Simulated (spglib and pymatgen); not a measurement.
LaCeN$_{2}$ in R-3m

Space group R-3m, hexagonal axes (No. 166); a = 3.6536 Å, b = 3.6536 Å, c = 17.9811 Å, α = 90.00°, β = 90.00°, γ = 120.00°

```
atom  site  symmetry       x       y       z
----  ----  --------  ------  ------  ------
La      3b       -3m  0.0000  0.0000  0.5000
Ce      3a       -3m  0.0000  0.0000  0.0000
N       6c        3m  0.0000  0.0000  0.2559
```

Problem. How many optical modes are there at Γ, of which symmetry, and which show in IR and Raman spectra?

Solution. Point group -3m, 4 atoms in the primitive cell, 12 modes. Γ = A1g + Eg + 3A2u + 3Eu. Acoustic: A2u + Eu. IR active: 2A2u + 2Eu. Raman active: A1g + Eg. Silent: none. (Labels as in phonopy's character tables, standard setting.)

Coordinates from mp-1222918 of the Materials Project (computed, not measured). Analysis: spglib and pymatgen, 0.01 Å.
